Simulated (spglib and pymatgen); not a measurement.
Pr4(SiS4)3 in R3c

```cif
data_Pr24S72Si18
_chemical_formula_sum 'Pr24 Si18 S72'
_space_group_name_H-M_alt 'R3c :H'
_space_group_IT_number 161
_space_group_name_Hall 'R 3 -2"c'
_cell_length_a 19.28620
_cell_length_b 19.28620
_cell_length_c 8.01129
_cell_angle_alpha 90.000
_cell_angle_beta 90.000
_cell_angle_gamma 120.000
loop_
_atom_site_label
_atom_site_type_symbol
_atom_site_symmetry_multiplicity
_atom_site_Wyckoff_symbol
_atom_site_fract_x
_atom_site_fract_y
_atom_site_fract_z
_atom_site_occupancy
Pr1 Pr 6 a 0.00000 0.00000 0.00299 1
Pr2 Pr 18 b 0.23196 0.00338 0.29632 1
Si1 Si 18 b 0.18566 0.19952 0.34675 1
S1 S 18 b 0.10589 0.28541 0.00047 1
S2 S 18 b 0.06555 0.12579 0.25336 1
S3 S 18 b 0.20146 0.11838 0.49579 1
S4 S 18 b 0.26741 0.26738 0.15531 1
```

Q: Decompose the zone-centre vibrations into irreducible representations and say which are IR or Raman active.

A: Point group 3m, 38 atoms in the primitive cell, 114 modes. Γ = 19A1 + 19A2 + 38E. Acoustic: A1 + E. IR active: 18A1 + 37E. Raman active: 18A1 + 37E. Silent: 19A2. (Labels as in phonopy's character tables, standard setting.)

Coordinates from mp-1202024 of the Materials Project (computed, not measured). (spglib and pymatgen; tolerance 0.01 Å.)
